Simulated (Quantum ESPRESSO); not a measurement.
Quick settings and what they miss: Zr2VNi3 (P1, 6 atoms in the cell)

Self-consistent single point.

```
Zr2VNi3
1.0
    2.51480     1.45192     3.99053
   -2.51480     1.45192     3.99053
    0.00000    -2.90384     3.99053
Zr V Ni
2 1 3
Direct
  0.64036   0.62965   0.63108
  0.35855   0.38170   0.36673
  0.00806   0.99042   0.00262
  0.98921   0.50306   0.01039
  0.00859   0.99783   0.49874
  0.49524   0.99735   0.99044
```

Level of theory: PBEsol, PSlibrary ultrasoft (PBE) pseudopotentials (plane waves; Quantum ESPRESSO 7.5).

Base settings: ecutwfc = 55 Ry; ecutrho = 660 Ry; occupations = smearing; smearing = marzari-vanderbilt; degauss = 0.0147 Ry; input_dft = pbesol; K_POINTS = automatic 5 5 5 0 0 0; conv_thr = 1e-10 Ry; mixing_beta = 0.5.

Tight run (finer mesh or higher cutoff; not a proven limit): ecutwfc: 55 Ry → 77 Ry; ecutrho: 660 Ry → 924 Ry; conv_thr: 1e-10 Ry → 7.3e-11 Ry; K_POINTS: automatic 5 5 5 0 0 0 → automatic 7 7 7 0 0 0. It gave Fermi level (on the code's own zero) 15.24 eV; pressure -3.92 GPa; largest force (vector length) 0.686 eV/Å.

Quick runs, as changes from the base:
- A: the base itself
- B: input_dft: pbesol → default; conv_thr: 1e-10 Ry → 7.3e-06 Ry; pseudopotentials: {Zr: Zr.pbe-spn-rrkjus_psl.1.0.0.UPF, V: V.pbe-spn-rrkjus_psl.1.0.0.UPF, Ni: Ni.pbe-n-rrkjus_psl.1.0.0.UPF} → {Zr: Zr.pz-spn-rrkjus_psl.1.0.0.UPF, V: V.pz-spn-rrkjus_psl.1.0.0.UPF, Ni: Ni.pz-n-rrkjus_psl.1.0.0.UPF}; K_POINTS: automatic 5 5 5 0 0 0 → automatic 4 4 4 1 1 1 [LDA (PZ)]
- C: ecutwfc: 55 Ry → 33 Ry; ecutrho: 660 Ry → 396 Ry; smearing: marzari-vanderbilt → methfessel-paxton; degauss: 0.0147 Ry → 0.019992 Ry; K_POINTS: automatic 5 5 5 0 0 0 → automatic 6 6 6 0 0 0
- D: ecutwfc: 55 Ry → 28 Ry; ecutrho: 660 Ry → 336 Ry; smearing: marzari-vanderbilt → fermi-dirac; degauss: 0.0147 Ry → 0.036749 Ry; K_POINTS: automatic 5 5 5 0 0 0 → automatic 2 2 2 0 0 0
- E: ecutwfc: 55 Ry → 28 Ry; ecutrho: 660 Ry → 336 Ry; K_POINTS: automatic 5 5 5 0 0 0 → automatic 4 4 4 0 0 0

Energies are extrapolated to zero smearing width, which holds to low order in the width alone (under cold and Methfessel-Paxton smearing the free energy itself is taken).

Dashes: energy of B, another energy zero; pressure of B, not trusted under this conv_thr with d or f elements.

† marks runs with another functional, U, potentials or spin treatment: their distance from the tight run is not a convergence error alone.

The count of work is k-points × plane waves × bands × iterations; it is no time. Core times come from one kind of shared machine and are given to one figure; runs under 30 s give none.

The starting cell comes from a database of computed structures (which also holds hypothetical and non-ambient phases and stackings), without a prior relaxation at this level. Its atoms were displaced at random from the sites of space group no. 166. Spin polarisation is off. In the base run, with a pressure of about -4 GPa the cell is away from its equilibrium volume at this level.

| run | energy less tight (meV/atom) | pressure less tight (GPa) | largest miss in a force vector (eV/Å) | count of work / tight | core time / tight (rough) |
|---|---|---|---|---|---|
| A | 17.3 | -0.26 | 0.044 | 0.22 | 0.3 |
| B† | – | – | 0.156 | 0.069 | 0.1 |
| C | 410.8 | -24.27 | 0.063 | 0.19 | 0.3 |
| D | 1511.8 | -75.59 | 0.284 | 0.011 | 0.08 |
| E | 1480.5 | -81.02 | 0.165 | 0.046 | 0.09 |

Among the runs at the tight run's level, the energy misses run from 17.3 to 1511.8 meV/atom.

Left out of this page: 1 run of the series outside the window shown, repeating another row's setting, or not comparable.
